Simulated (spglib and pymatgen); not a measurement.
**Co2(GeSe)3 structure problem**

Space group R-3, hexagonal axes (No. 148); a = 11.715 Å, b = 11.715 Å, c = 14.373 Å, α = 90.00°, β = 90.00°, γ = 120.00°

```csv
atom,site,symmetry,x,y,z
Co,6c,3.,0.0000,0.0000,0.2498
Co,18f,1,0.1668,0.3326,0.0851
Ge,18f,1,0.2718,0.2140,0.0568
Ge,18f,1,0.1631,0.1672,0.3393
Se,18f,1,0.1801,0.0185,0.1653
Se,18f,1,0.0543,0.4530,0.1006
```

Primitive lattice vectors (Å):
```
 5.8573   3.3817   4.7912
-5.8573   3.3817   4.7912
 0.0000  -6.7635   4.7912
```

### Question
Give the reciprocal lattice vectors (with 2π) and the volume of the Brillouin zone.

### Answer
rows in 1/Å:
```
 0.5364   0.3097   0.4371
-0.5364   0.3097   0.4371
 0.0000  -0.6193   0.4371
```

Zone volume 0.4356 Å⁻³.

### Question
How many irreducible k-points remain of a Γ-centred 6×6×6 mesh, with time reversal?

### Answer
40 of 216.

Coordinates from mp-5094 of the Materials Project (computed, not measured). Analysis: spglib and pymatgen, 0.01 Å.
